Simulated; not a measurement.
# S on Ir(111): change of the work function, part 3 of 3

Aim: the work function of Ir(111) at several coverages of S (fcc site), and the dipole that each adsorbate carries.

Plane-wave DFT, PBE, built-in PAW.

So far, work function, upper face (eV): step 2 (the clean slab) 5.49; step 3 (17 atoms, coverage 0.25 ML, cell 2x2) 5.04.

## (4) The covered slab, k-mesh 12×12×1, coverage 1 ML

System of this step: Ir4S (S/Ir(111)). The cell holds 5 atoms: 4 Ir and 1 S. Its edges and angles: a = 2.715 Å, b = 2.715 Å, c = 26.626 Å, α = 90.0°, β = 90.0°, γ = 60.0°. Vacuum lies along c.

Another coverage, to see how the dipoles act on each other as their distance changes.

Input file input.yaml:

```yaml
crystal:
  lattice:
    - [2.7152900398, 0.0, 0.0]
    - [1.3576450199, 2.3515101531, 0.0]
    - [0.0, 0.0, 26.6258964642]
  atoms:
    - { symbol: Ir, position: [0.0, 0.0, 0.338016788] }
    - { symbol: Ir, position: [0.3333333333, 0.3333333333, 0.4212825303] }
    - { symbol: Ir, position: [0.6666666667, 0.6666666667, 0.5044513407] }
    - { symbol: Ir, position: [0.0, 0.0, 0.5872208998] }
    - { symbol: S, position: [0.3333333333, 0.3333333333, 0.661983212] }
kpoints:
  mp_grid: { grid: [12, 12, 1] }
hamiltonian:
  xc: pbe
scf:
  occupations: { method: fermi_dirac, width: 0.1 }
  convergence: { dr2_threshold: 1.0e-08 }
efield:
  axis: 3
  dipole_correction: true
  ramp_position: 0.97
  ramp_width: 0.06
relax:
  f_tol: 0.02
  max_steps: 60
  constraints: [{ sites: [0, 1] }]
output:
  write_potential: true
  write_density: true
  volumetric_format: npy
```

Run with:

```console
$ dft run input.yaml --threads 4 --pin off --max-ram 6144MiB --backend cpu --events-out ev --progress --plain --runs-dir out
```

Numbers of over 12 decimals in the logs are rounded to 6 here.

The log of the run:

```text
[...]
Crystal: 5 atoms, lattice volume = 170.007 Å³
Basis set: ecut = 420 eV, 3347 PW (Γ), exchange–correlation on 40×40×360 points (8 copies of the dense FFT grid, shifted against one another)
Bands: 45, of which v1, the nominal top of the filled ones, is band 37 counted from 1 (36 counted from 0)
Symmetry: 6 space group operations
[...]
k-points: 19 of 144 (time reversal used)
[...]
SCF iter   1: F=—  HF=-48641.717710 eV  |F-HF|=—  |Δ(HF+E_count)|=         —  Δρ=1.79e-2  dr2=1.59e1  ethr=1.77e-3  p=0.063 e·Å  D=6.69e-2 V/Å  ΔV_dip=-1.78 eV  dr2_dipole=6.77e0  V_vac-E_F(+/−)=3.64/5.42 eV  ⟨swp⟩=9.3  Hψ=4192  notcnv=0  defer=3
[...]
SCF iter  10: F=-48641.480678 eV  HF=-48641.480678 eV  |F-HF|=1.01e-8  |Δ(HF+E_count)|=  5.89e-10  Δρ=6.95e-7  dr2=1.25e-9  ethr=1.35e-11  p=0.039 e·Å  D=4.16e-2 V/Å  ΔV_dip=-1.11 eV  dr2_dipole=8.04e-11  V_vac-E_F(+/−)=4.39/5.50 eV  ⟨swp⟩=10.8  Hψ=6429  notcnv=0
SCF 1 converged in 10 iterations: F = -48641.480678 eV  dr2 = 1.25e-9
[...]
relax step   1: F+E_penalty+E_count = -48641.48067762 eV  Δ(F+E_penalty+E_count) = +0.000e0 eV  max|allowed force component| = 1.287e0 eV/Å  Δτ_max = 0.0000 Å  (10 SCF iters, accepted)
[...]
SCF iter   1: F=—  HF=-48641.529816 eV  |F-HF|=—  |Δ(HF+E_count)|=         —  Δρ=8.24e-3  dr2=1.74e-1  ethr=1.71e-4  p=0.039 e·Å  D=4.16e-2 V/Å  ΔV_dip=-1.11 eV  dr2_dipole=4.73e-2  V_vac-E_F(+/−)=4.39/5.50 eV  ⟨swp⟩=1.8  Hψ=3604  notcnv=0  defer=4
[...]
eigensolver tolerance schedule calibrated: the retry pair's looser diagonalisation under-reported the residual by θ = 0.27 (0.22/decade); ethr = c·dr2/N_el runs at the constant in force after the calibration composes with the one it found (an armed cap, an earlier calibration), c = 2.1e-2
[...]
SCF iter   2: F=—  HF=-48641.533599 eV  |F-HF|=—  |Δ(HF+E_count)|=   3.78e-3  Δρ=2.98e-3  dr2=4.20e-2  ethr=4.97e-5  p=0.042 e·Å  D=4.50e-2 V/Å  ΔV_dip=-1.20 eV  dr2_dipole=2.30e-4  V_vac-E_F(+/−)=4.28/5.48 eV  ⟨swp⟩=2.4  Hψ=1705  notcnv=0  defer=4
[...]
SCF iter   8: F=-48641.522976 eV  HF=-48641.522976 eV  |F-HF|=2.84e-8  |Δ(HF+E_count)|=   1.05e-7  Δρ=2.22e-6  dr2=8.13e-9  ethr=2.85e-12  p=0.042 e·Å  D=4.43e-2 V/Å  ΔV_dip=-1.18 eV  dr2_dipole=1.06e-10  V_vac-E_F(+/−)=4.30/5.48 eV  ⟨swp⟩=8.8  Hψ=7190  notcnv=0
SCF 2 converged in 8 iterations: F = -48641.522976 eV  dr2 = 8.13e-9
[...]
relax step   2: F+E_penalty+E_count = -48641.52297586 eV  Δ(F+E_penalty+E_count) = -4.230e-2 eV  max|allowed force component| = 5.250e-1 eV/Å  Δτ_max = 0.1803 Å  (8 SCF iters, accepted)
SCF iter   1: F=—  HF=-48641.552038 eV  |F-HF|=—  |Δ(HF+E_count)|=         —  Δρ=7.61e-3  dr2=1.06e0  ethr=2.20e-3  p=0.042 e·Å  D=4.43e-2 V/Å  ΔV_dip=-1.18 eV  dr2_dipole=4.54e-1  V_vac-E_F(+/−)=4.27/5.45 eV  ⟨swp⟩=5.4  Hψ=2451  notcnv=0  defer=5
[...]
SCF iter   9: F=-48641.538068 eV  HF=-48641.538068 eV  |F-HF|=1.18e-8  |Δ(HF+E_count)|=   1.63e-8  Δρ=8.70e-7  dr2=1.96e-9  ethr=1.35e-11  p=0.045 e·Å  D=4.74e-2 V/Å  ΔV_dip=-1.26 eV  dr2_dipole=2.19e-10  V_vac-E_F(+/−)=4.21/5.47 eV  ⟨swp⟩=10.3  Hψ=6252  notcnv=0
SCF 3 converged in 9 iterations: F = -48641.538068 eV  dr2 = 1.96e-9
relax step   3: F+E_penalty+E_count = -48641.53806794 eV  Δ(F+E_penalty+E_count) = -1.509e-2 eV  max|allowed force component| = 5.766e-1 eV/Å  Δτ_max = 0.1947 Å  (9 SCF iters, accepted)
SCF iter   1: F=—  HF=-48641.559205 eV  |F-HF|=—  |Δ(HF+E_count)|=         —  Δρ=2.43e-3  dr2=7.81e-2  ethr=1.00e-3  p=0.045 e·Å  D=4.74e-2 V/Å  ΔV_dip=-1.26 eV  dr2_dipole=2.84e-2  V_vac-E_F(+/−)=4.22/5.49 eV  ⟨swp⟩=3.9  Hψ=1778  notcnv=0  defer=5
[...]
SCF iter   8: F=-48641.555844 eV  HF=-48641.555844 eV  |F-HF|=1.53e-8  |Δ(HF+E_count)|=   2.79e-8  Δρ=1.43e-6  dr2=7.12e-9  ethr=1.35e-11  p=0.043 e·Å  D=4.57e-2 V/Å  ΔV_dip=-1.22 eV  dr2_dipole=3.48e-10  V_vac-E_F(+/−)=4.26/5.47 eV  ⟨swp⟩=11.1  Hψ=6625  notcnv=0
SCF 4 converged in 8 iterations: F = -48641.555844 eV  dr2 = 7.12e-9
relax step   4: F+E_penalty+E_count = -48641.55584366 eV  Δ(F+E_penalty+E_count) = -1.778e-2 eV  max|allowed force component| = 1.237e-2 eV/Å  Δτ_max = 0.0540 Å  (8 SCF iters, accepted)
[...]
WARN: The input density's exchange-correlation potential varies sharply where the density is thin. Do not read a vacuum level from v_tot or v_xc, or from such a field of the output density. On a cell that repeats whose density bears no net charge and no dipole along the vacuum's axis use v_es (v_loc + v_h of the components); under efield.dipole_correction with no amplitude use v_es + v_field, which holds any external [...]
SCF converged after 8 iterations
Free energy (F): -48641.555844 eV
[...]
Internal energy: -48641.385462 eV  (E = F + TS)
E sigma→0 (E₀):  -48641.470653 eV
Entropy (-TS):   -0.170381 eV (-34.076 meV/atom)
Fermi energy:    6.712132 eV
Dipole field:    D = 0.045624 V/Å  (p = 0.042865 e·Å, saw-weighted, corrected)
Work function:   Φ+ = 4.2559 eV   Φ− = 5.4707 eV
[...]
--- Forces (eV/Å), atoms counted from 1 ---
  atom   1  Ir     0.00000000    -0.00000000     0.14643357
  atom   2  Ir    -0.00000000    -0.00000000    -0.15990358
  atom   3  Ir     0.00000000     0.00000000     0.01130162
  atom   4  Ir     0.00000000     0.00000000    -0.01018439
  atom   5  S      0.00000000     0.00000000     0.01236519
  max |Σ_I F_I| component: 1.24e-5 eV/Å
--- Band table (eV; the first three rows and the last of 19) ---
  k-point 0: bands = [... 33 lower, 5.0821, 5.0821, 5.5757, 5.5757, 6.2941, 6.2941, 6.4647, 7.3071, ... 4 higher]
  k-point 1: bands = [... 33 lower, 4.8993, 4.9020, 5.4980, 5.5434, 5.7114, 6.3119, 6.7711, 7.3214, ... 4 higher]
  k-point 2: bands = [... 33 lower, 4.3746, 4.7887, 4.9135, 5.5155, 5.7185, 6.3153, 7.0291, 7.3495, ... 4 higher]
  k-point 18: bands = [... 33 lower, 4.9473, 5.3599, 6.4876, 6.9261, 7.0082, 7.0718, 8.2995, 11.4915, ... 4 higher]
--- Relaxed structure (4 steps of the walk, 4 accepted, 0 SCFs on fresh bases) ---
  F+E_penalty+E_count = -48641.55584366 eV   max|allowed force component| = 1.237e-2 eV/Å
  atoms:
[...]
- { symbol: Ir, position: [0.333333, 0.333333, 0.4212825303] }
    - { symbol: Ir, position: [0.666667, 0.666667, 0.504573] }
[...]
- { symbol: S, position: [0.333333, 0.333333, 0.660983] }
```

Wall time 16 s (4 threads of Arm Neoverse V1, shared host); peak memory 0.51 GiB; 62 s of CPU time.

The steps of the relaxation:

| step | energy less that of the first step (eV) | largest force component (eV/Å) |
| --- | --- | --- |
| 1 | 0.0000 | 1.2868 |
| 2 | -0.0423 | 0.5250 |
| 3 | -0.0574 | 0.5766 |
| 4 | -0.0752 | 0.0124 |

Forces are held to the 6 operations that the run works with; a distortion that breaks them can't arise in this run.

The atoms that moved most (Å):

| atom | dx | dy | dz | length |
| --- | --- | --- | --- | --- |
| Ir4 | 0.000 | 0.000 | 0.101 | 0.101 |
| S5 | 0.000 | 0.000 | -0.027 | 0.027 |

The relaxed structure:

```cif
data_structure
_symmetry_space_group_name_H-M 'P 1'
_symmetry_Int_Tables_number 1
_cell_length_a 2.7153
_cell_length_b 2.7153
_cell_length_c 26.6259
_cell_angle_alpha 90.000
_cell_angle_beta 90.000
_cell_angle_gamma 60.000
_cell_volume 170.01
loop_
_atom_site_label
_atom_site_type_symbol
_atom_site_fract_x
_atom_site_fract_y
_atom_site_fract_z
_atom_site_occupancy
Ir1 Ir 0.00000 0.00000 0.33802 1
Ir2 Ir 0.33333 0.33333 0.42128 1
Ir3 Ir 0.66667 0.66667 0.50457 1
Ir4 Ir 0.00000 0.00000 0.59101 1
S5 S 0.33333 0.33333 0.66098 1
```

This step gave:

| Quantity | Value |
| --- | --- |
| energy at zero smearing | -48641.4707 eV |
| work function, upper face | 4.256 eV |
| work function, lower face | 5.471 eV |
| dipole along the normal | 0.04286 e·Å |
| step between the vacuum levels | -1.215 eV |

Running mean over 2.217 Å of the planar mean; the ramp of the sawtooth is left out. Electron's electrostatic potential energy less the Fermi level against z:

z (Å), electron's electrostatic potential energy less the Fermi level (eV) and a bar from the least value:
```
      3.5        5.5 ##############################
      4.0        5.5 ##############################
      4.5        5.5 ##############################
      5.0        5.5 ##############################
      5.5        5.5 ##############################
      6.0        5.4 ##############################
      6.5        5.2 ##############################
      7.0        4.2 ############################
      7.5        0.8 #######################
      8.0       -5.5 ##############
      8.5      -10.8 ######
      9.0      -12.7 ###
      9.5      -13.1 ##
     10.0      -13.3 ##
     10.5      -13.4 ##
     11.0      -13.5 ##
     11.5      -13.6 ##
     12.0      -13.5 ##
     12.5      -13.5 ##
     13.0      -13.5 ##
     13.5      -13.4 ##
     14.0      -12.9 ###
     14.5      -12.6 ###
     15.0      -13.0 ###
     15.5      -13.8 #
     16.0      -14.8 
     16.5      -14.8 
     17.0      -12.0 ####
     17.5       -8.3 ##########
     18.0       -6.1 #############
     18.5       -2.9 ##################
     19.0        0.9 #######################
     19.5        3.5 ###########################
     20.0        4.1 ############################
     20.5        4.2 ############################
     21.0        4.2 ############################
     21.5        4.3 ############################
     22.0        4.3 ############################
     22.5        4.3 ############################
     23.0        4.3 ############################
     23.5        4.3 ############################
```

The relaxation took 4 steps and lowered the energy by 0.075 eV; the largest force on the free atoms ends at 0.012 eV/Å.

The covered face has 4.26 eV, -1.23 eV against the clean one; the bare back face has moved by -0.02 eV, a measure of how thin the slab is.

## (5) Work function against coverage

This step: plane-wave DFT, PBE, built-in PAW; work function against coverage.

The runs are now put side by side.

This step gave:

```yaml
work_function_of_the_clean_face: 5.486 eV
largest_change_of_the_work_function: -1.231 eV
```

The work function of the covered face by coverage:

| coverage (adsorbates/nm²) | work function of the covered face (eV) |
| --- | --- |
| 0.00 | 5.49 |
| 3.92 | 5.04 |
| 15.66 | 4.26 |

The dipole per adsorbate comes from the change of the cell's dipole. Coverage, by row:

| coverage (1/nm²) | coverage (ML) | work function (eV) | change (eV) | dipole per adsorbate, positive end outwards (debye) | mean height of the added atoms over the highest substrate atom (Å) |
| --- | --- | --- | --- | --- | --- |
| 3.915 | 0.25 | 5.043 | -0.4432 | 0.306 | 1.671 |
| 15.66 | 1 | 4.256 | -1.231 | 0.205 | 1.863 |

## (6) Outcome

* work function of the clean face: 5.49 eV
* work function at 0.25 ML: 5.04 eV
* work function at 1 ML: 4.26 eV
* dipole per adsorbate at 0.25 ML, positive end outwards: 0.31 D

S lowers the work function of Ir(111) at the lowest coverage, by 0.44 eV: the adsorbate layer has its positive end outwards. An electronegative adsorbate that lowers the work function shows that charge transfer alone doesn't fix the sign: the pushed-back electron tail of the metal and the adsorbate's own polarisation count too. At the highest coverage the adsorbates are pressed to about 2.7 Å, closer than unbonded atoms of this kind usually come, so a real layer may not reach it. The slab has 4 layers, at the tabulated experimental lattice constant, one starting site was run, and quantum-size effects of a slab this thin can reach one or two tenths of an eV.

[Logs are printed without paths, hosts, clocks, repeated set-up lines and the standing remarks that a program may print on its own settings, such as how far it seeks lower states.]

[Hosts, paths, dates, database ids (printed as entryN), source tags and the programs' standing remarks are cut or masked in the printed files.]

[Maps of the electrostatic potential energy from the program leave out the sawtooth potential of an applied field or a dipole correction, so their vacuum need not be flat; planar profiles and work functions include it.]
